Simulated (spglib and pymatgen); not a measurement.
KMn2(MoO5)2 in C2/m

Space group C2/m (No. 12); a = 10.1783 Å, b = 6.2751 Å, c = 8.5233 Å, α = γ = 90.00°, β = 117.73°

```tsv
atom	site	symmetry	x	y	z
K	2d	2/m	0.0000	0.5000	0.5000
Mn	4e	-1	0.2500	0.2500	0.0000
Mo	4i	m	0.0687	0.0000	0.2624
O	4i	m	0.1940	0.5000	0.0724
O	4i	m	0.1963	0.0000	0.4865
O	8j	1	0.4511	0.2661	0.2177
O	4i	m	0.1708	0.0000	0.1322
```

Problem. Do the factor-group analysis of the Γ-point phonons.

Solution. Point group 2/m, 15 atoms in the primitive cell, 45 modes. Γ = 11Ag + 7Bg + 11Au + 16Bu. Acoustic: Au + 2Bu. IR active: 10Au + 14Bu. Raman active: 11Ag + 7Bg. Silent: none. (Labels as in phonopy's character tables, standard setting.)

The structure is the DFT-relaxed one (GGA, GGA+U or r2SCAN) of Materials Project entry mp-1104584. Worked out with spglib and pymatgen to 0.01 Å.
